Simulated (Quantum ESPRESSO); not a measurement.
```xyz
36
Lattice="7.5258 0.0000 0.0000 0.0000 7.5258 0.0000 0.0000 0.0000 8.6836" Properties=species:S:1:pos:R:3 pbc="T T T"
Si     6.8934     0.6324     2.1709
Si     3.1305     3.1305     0.0000
Si     0.6324     6.8934     6.5127
Si     4.3953     4.3953     4.3418
Si     2.8583     6.2171     8.6575
Si     5.0716     6.6212     6.4866
Si     4.6675     1.3087     4.3157
Si     2.4542     0.9046     2.1448
Si     6.6212     5.0716     2.1969
Si     1.3087     4.6675     4.3678
Si     0.9046     2.4542     6.5387
Si     6.2171     2.8583     0.0261
O      2.8304     7.1091     1.3070
O      4.1796     6.5933     7.8197
O      4.6954     0.4167     5.6488
O      3.3462     0.9325     3.4779
O      6.5933     4.1796     0.8639
O      0.4167     4.6954     3.0348
O      0.9325     3.3462     5.2057
O      7.1091     2.8304     7.3766
O      2.8568     4.6351     3.9399
O      6.6536     6.6197     1.7690
O      4.6690     2.8907     8.2817
O      0.8722     0.9061     6.1108
O      6.6197     6.6536     6.9146
O      2.8907     4.6690     0.4019
O      0.9061     0.8722     2.5728
O      4.6351     2.8568     4.7437
O      5.9941     1.0254     3.4450
O      2.7375     2.2312     1.2741
O      1.5316     6.5004     7.7868
O      4.7883     5.2945     5.6159
O      2.2312     2.7375     7.4094
O      6.5004     1.5316     0.8968
O      5.2945     4.7883     3.0676
O      1.0254     5.9941     5.2385
```
The geometry is a computed Materials Project entry, not a measured one. It is SiO2 in P4₃2₁2. Stability against distortions was not tested. Forces on the atoms reach 0.15 eV/Å at this level.

A lattice sum over point charges, one formal value an element (Si +4, O -2), with no Sternheimer factor, costs far less than a self-consistent run. Taken along the main axis of each site's self-consistent tensor, it gives:

| site | V along that axis, point charges (a.u.) |
|---|---|
| Si1 (atoms 1, 2, 3, 4) | -0.037 |
| Si2 (atoms 5, 6, 7, 8, 9, 10, …) | 0.022 |
| O1 (atoms 13, 14, 15, 16, 17, 18, …) | 0.449 |
| O2 (atoms 21, 22, 23, 24, 25, 26, …) | 0.438 |
| O3 (atoms 29, 30, 31, 32, 33, 34, …) | 0.456 |

**Question.** How do the values of the PAW reconstruction of the field gradient on a scalar-relativistic PBE ground state (a modified build of Quantum ESPRESSO, JTH datasets) compare?

**Answer.** 
| site | Vzz, PAW (a.u.) | PAW over point charges |
|---|---|---|
| Si1 | 0.093 | -2.5 |
| Si2 | -0.086 | -3.9 |
| O1 | 0.968 | 2.2 |
| O2 | 0.952 | 2.2 |
| O3 | 0.978 | 2.1 |
Along that axis the sign differs on Si1, Si2.  Cores are frozen. Against all-electron runs on small test molecules, this scheme's |Vzz| missed by −6 % on Si, −2 to +6 % on O.
